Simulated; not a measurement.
# Unnamed-code run on the (110) slab of CdTe (cut from a parent of space group no. 216; 16 atoms in the cell): self-consistent single point

Computed with LDA (PW92), PAW files made with PBE (plane waves; the unnamed code).

Input as run:

Input for the unnamed code:
```yaml
crystal:
  lattice:
    - [6.488085, 0.000000, 0.000000]
    - [0.000000, 9.175538, 0.000000]
    - [0.000000, 0.000000, 22.962400]
  atoms:
    - { symbol: Cd, position_ang: [0.000000, 5.734711, 10.320795] }
    - { symbol: Cd, position_ang: [3.244042, 3.440827, 8.000008] }
    - { symbol: Cd, position_ang: [3.244042, 8.028596, 8.000008] }
    - { symbol: Cd, position_ang: [0.000000, 1.146942, 10.320795] }
    - { symbol: Cd, position_ang: [0.000000, 1.146942, 14.962392] }
    - { symbol: Cd, position_ang: [3.244042, 8.028596, 12.641605] }
    - { symbol: Cd, position_ang: [3.244042, 3.440827, 12.641605] }
    - { symbol: Cd, position_ang: [0.000000, 5.734711, 14.962392] }
    - { symbol: Te, position_ang: [1.622021, 5.734711, 8.000008] }
    - { symbol: Te, position_ang: [4.866064, 8.028596, 10.320795] }
    - { symbol: Te, position_ang: [4.866064, 3.440827, 10.320795] }
    - { symbol: Te, position_ang: [1.622021, 1.146942, 8.000008] }
    - { symbol: Te, position_ang: [1.622021, 1.146942, 12.641605] }
    - { symbol: Te, position_ang: [4.866064, 3.440827, 14.962392] }
    - { symbol: Te, position_ang: [4.866064, 8.028596, 14.962392] }
    - { symbol: Te, position_ang: [1.622021, 5.734711, 12.641605] }
kpoints:
  mp_grid:
    grid: [3, 2, 1]
hamiltonian:
  xc: lda
  pseudopotentials:
    paw: { folder: ./paw }
    kind: paw
scf:
  occupations:
    method: gaussian
    width: 0.1
output:
  forces: true
  eigenvalues: true
  stress: true
```

The program printed (abridged):

```
WARN basis.ecutwfc = 420 eV, the default
WARN dft: RAYON_NUM_THREADS=1 ignored (pool sized by the plan → 1); use --threads N
Pseudopotentials: kind: paw
Pseudopotential: Cd, paw, valence charge 20
Pseudopotential: Te, paw, valence charge 16
Crystal: 16 atoms, lattice volume = 1366.990 Å³
Basis set: ecut = 420 eV, 26723 PW (Γ)
Bands: 173, of which v1, the nominal top of the filled ones, is band 144 counted from 1 (143 counted from 0)
Symmetry: 8 space group operations
Space group: Pmn21 (ITA 31), of the structure as read, at distance tolerance 1.1e-4 Å
k-points: 4 of 6 (time reversal used)
PAW frozen core: Cd, regenerated for the run's functional, and the local potential with it
PAW frozen core: Te, regenerated for the run's functional, and the local potential with it
Initial density: superposition of atomic densities (neutral atoms: chi_scale 0, normalization atom)
Initial wavefunctions: pseudopotential atomic-orbital guess
Eigensolver: davidson
Functional: x = slater, c = lda
SCF iter   1: F=—  HF=-119566.178874 eV  |F-HF|=—  |Δ(HF+E_count)|=         —  Δρ=1.71e-2  dr2=1.01e1  ethr=3.10e-3  ⟨swp⟩=12.2  Hψ=3636  notcnv=0  defer=14
all-band conjugate gradients solve this SCF's bands
preconditioner: auto → Resta (q_TF=auto, 2.105 Å⁻¹)
SCF iter   2: F=—  HF=-119563.124122 eV  |F-HF|=—  |Δ(HF+E_count)|=    3.05e0  Δρ=6.86e-3  dr2=6.68e-1  ethr=3.10e-3  ⟨swp⟩=3.0  Hψ=1084  notcnv=0  defer=100
SCF iter   3: F=—  HF=-119562.886528 eV  |F-HF|=—  |Δ(HF+E_count)|=   2.38e-1  Δρ=2.57e-3  dr2=1.03e-1  ethr=2.32e-4  ⟨swp⟩=2.2  Hψ=1072  notcnv=0  defer=98
SCF iter   4: F=—  HF=-119562.863040 eV  |F-HF|=—  |Δ(HF+E_count)|=   2.35e-2  Δρ=7.65e-4  dr2=6.48e-3  ethr=3.58e-5  ⟨swp⟩=2.0  Hψ=850  notcnv=0  defer=98
SCF iter   5: F=—  HF=-119562.863166 eV  |F-HF|=—  |Δ(HF+E_count)|=   1.26e-4  Δρ=1.63e-4  dr2=5.62e-4  ethr=2.25e-6  ⟨swp⟩=2.0  Hψ=1138  notcnv=0  defer=98
SCF iter   6: F=—  HF=-119562.863219 eV  |F-HF|=—  |Δ(HF+E_count)|=   5.31e-5  Δρ=5.89e-5  dr2=2.01e-4  ethr=1.95e-7  ⟨swp⟩=2.0  Hψ=866  notcnv=0  defer=98
SCF iter   7: F=—  HF=-119562.863217 eV  |F-HF|=—  |Δ(HF+E_count)|=   1.78e-6  Δρ=2.14e-5  dr2=1.35e-5  ethr=6.99e-8  ⟨swp⟩=2.0  Hψ=690  notcnv=0  defer=98
SCF iter   8: F=—  HF=-119562.863334 eV  |F-HF|=—  |Δ(HF+E_count)|=   1.17e-4  Δρ=6.76e-6  dr2=8.47e-7  ethr=4.68e-9  ⟨swp⟩=2.0  Hψ=706  notcnv=0  defer=98
SCF iter   9: F=-119562.863334 eV  HF=-119562.863334 eV  |F-HF|=5.75e-9  |Δ(HF+E_count)|=   2.75e-7  Δρ=1.82e-6  dr2=5.20e-8  ethr=3.47e-11  ⟨swp⟩=20.2  Hψ=4535  notcnv=0
SCF 1 converged in 9 iterations: F = -119562.863334 eV  dr2 = 5.20e-8
SCF converged after 9 iterations
Free energy (F): -119562.863334 eV
Harris-Foulkes:  -119562.863334 eV  (|F-HF|=5.75e-9)
Internal energy: -119562.863334 eV  (E = F + TS)
E sigma→0 (E₀):  -119562.863334 eV
Entropy (-TS):   -0.000000 eV (-0.000 meV/atom)
Fermi energy:    0.105479 eV
--- Per-component energies (eV) ---
  E_band       = -8492.792398
  E_kinetic    = 4909.420057
  E_local      = -224381.224304  (includes V_loc(G=0)·N_el)
  E_nonlocal   = 1590.939404
  E_hartree    = 109718.967822
  E_xc         = -2210.746041
  E_vxc        = -2376.108301  (∫ρ·V_xc dr)
  E_paw        = -67865.094458  (= ΣΔE_a)
  E_vpaw       = -7673.720670  (= ΣTr[D̂ρ^β])
  E_aug_tail   = 0.002698  (compensation charges beyond the density's cutoff)
  E_ewald      = 58663.309794
  E_core_change = 11.561693  (= ΣΔE_core)
  E_smearing   = -0.000000  (= −TS)
  E_closure    = -0.000000  (closes the sum)
  Σ components = -119562.863334   (vs F -119562.863334, Δ=0.00e0)
--- Forces (eV/Å), atoms counted from 1 ---
  atom   1  Cd     0.13296325    -0.00000000    -0.04484091
  atom   2  Cd    -0.72779515     0.00000000     0.94608849
  atom   3  Cd    -0.72779515     0.00000000     0.94608849
  atom   4  Cd     0.13296325    -0.00000000    -0.04484091
  atom   5  Cd    -0.72779515    -0.00000000    -0.94608849
  atom   6  Cd     0.13296325     0.00000000     0.04484091
  atom   7  Cd     0.13296325     0.00000000     0.04484091
  atom   8  Cd    -0.72779515    -0.00000000    -0.94608849
  atom   9  Te     0.35607700    -0.00000000    -0.37742569
  atom  10  Te     0.23873881    -0.00000000    -0.28309622
  atom  11  Te     0.23873881    -0.00000000    -0.28309622
  atom  12  Te     0.35607700    -0.00000000    -0.37742569
  atom  13  Te     0.23873881     0.00000000     0.28309622
  atom  14  Te     0.35607700     0.00000000     0.37742569
  atom  15  Te     0.35607700     0.00000000     0.37742569
  atom  16  Te     0.23873881     0.00000000     0.28309622
  max |Σ_I F_I| component: 6.44e-5 eV/Å
--- Stress (GPa, compression-positive) ---
       -1.136861       0.000000       0.000000
        0.000000      -1.099510      -0.000000
        0.000000      -0.000000      -0.750086
  P = ⅓ Tr σ = -0.9955 GPa (-9.955 kbar)
  The stress holds the Pulay correction. Without it, at fixed plane waves, as pw.x and ABINIT print it: P = -1.0063 GPa
--- Band table (eV) ---
  k-point 0: bands = ["-102.2182", "-102.2182", "-102.2182", "-102.2182", "-102.0973", "-102.0973", "-102.0973", "-102.0973", "-63.4164", "-63.4164", "-63.4164", "-63.4164", "-63.3294", "-63.3294", "-63.3294", "-63.3294", "-63.3143", "-63.3143", [...]
  k-point 1: bands = ["-102.2182", "-102.2182", "-102.2182", "-102.2182", "-102.0973", "-102.0973", "-102.0973", "-102.0973", "-63.4164", "-63.4164", "-63.4164", "-63.4164", "-63.3294", "-63.3294", "-63.3294", "-63.3294", "-63.3143", "-63.3143", [...]
  k-point 2: bands = ["-102.2182", "-102.2182", "-102.2182", "-102.2182", "-102.0973", "-102.0973", "-102.0973", "-102.0973", "-63.4164", "-63.4164", "-63.4164", "-63.4164", "-63.3294", "-63.3294", "-63.3294", "-63.3294", "-63.3143", "-63.3143", [...]
  k-point 3: bands = ["-102.2182", "-102.2182", "-102.2182", "-102.2182", "-102.0973", "-102.0973", "-102.0973", "-102.0973", "-63.4164", "-63.4164", "-63.4164", "-63.4164", "-63.3294", "-63.3294", "-63.3294", "-63.3294", "-63.3143", "-63.3143", [...]
```

The run converged in 9 iterations.

The starting cell comes from a database of computed structures (which also holds hypothetical and non-ambient phases and stackings), without a prior relaxation at this level. The slab is cut from that crystal, and its faces are unrelaxed. Its lattice was rescaled in the plane by a random factor within 2.5 % of one. Spin-orbit coupling is off. Spin polarisation is off, though cut faces can carry moments; a gap of a slab can lie between surface states. Forces in this geometry exceed 1 eV/Å.

Cost on one core of a shared machine: roughly 50 s.
